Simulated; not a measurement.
Cl$_{3}$Tb, multiplicity 9, at a GFN2-xTB geometry of the parent state (such geometries of metal compounds can be far from the true shape) (another spin typed on purpose, not shown lowest) (core potentials on Tb); HF/def2-SV(P) run with an electronic-structure code.

The program was given this input:
Input for the program:
```yaml
crystal:
  periodic: [false, false, false]
  atoms:
    - {symbol: Tb, position_ang: [-0.17109882, 0.16208042, -0.16573095]}
    - {symbol: Cl, position_ang: [2.12607225, -0.91828929, 0.30382069]}
    - {symbol: Cl, position_ang: [0.19460027, -1.28006356, 1.94404564]}
    - {symbol: Cl, position_ang: [-1.66647117, 1.57863361, -1.61418916]}
basis:
  gaussian:
    orbitals: def2-SV_P_.json
hamiltonian:
  xc: hf
magnetization: {spin_polarized: true, initial_magnetization: 8}
```
The basis file holds def2-SV(P) in the JSON format of the Basis Set Exchange.

It wrote (shortened):

```
Functional definition: HF
basis functions trapped inside cores are left out: 1
1169 factors; integrals over basis functions are off by at most 4.5e-4 eV
mean field evaluation 1: about -59814.3045 eV, gradient 1.3e2 eV
mean field evaluation 2: about -59814.3315 eV, gradient 1.3e2 eV
mean field evaluation 4: about -59841.5922 eV, gradient 3.4e1 eV
mean field evaluation 8: about -59846.4829 eV, gradient 1.2e0 eV
mean field evaluation 16: about -59846.9155 eV, gradient 1.4e-3 eV
mean field evaluation 32: about -59847.4058 eV, gradient 6.2e-4 eV
mean field evaluation 64: about -59847.5854 eV, gradient 8.1e-2 eV
mean field evaluation 96: about -59847.4590 eV, gradient 2.2e0 eV
mean field evaluation 128: about -59844.3954 eV, gradient 3.7e0 eV
mean field evaluation 160: about -59846.6101 eV, gradient 2.1e0 eV
mean field evaluation 192: about -59847.5853 eV, gradient 6.8e-4 eV
mean field evaluation 224: about -59847.5083 eV, gradient 2.8e-1 eV
mean field evaluation 256: about -59846.6404 eV, gradient 5.4e-1 eV
mean field evaluation 288: about -59847.5688 eV, gradient 3.7e-1 eV
mean field evaluation 320: about -59847.4089 eV, gradient 1.3e-1 eV
mean field evaluation 352: about -59837.6532 eV, gradient 1.2e1 eV
mean field evaluation 384: about -59837.8101 eV, gradient 6.6e0 eV
mean field evaluation 416: about -59847.5210 eV, gradient 4.2e-1 eV
mean field evaluation 448: about -59846.9155 eV, gradient 9.8e-5 eV
mean field -59847.58592564 eV, -2199.3582166164 hartree, gradient 2.3e-6 eV, S^2 20.025323; 14 other end points of the search recorded, 0 dependent functions left out
reference -59847.58592564 eV, -2199.3582166164 hartree; 48, 40 occupied and 74, 82 virtual orbitals, 1169 factors
Total energy: -59847.58592564 eV, -2199.3582166164 hartree
```
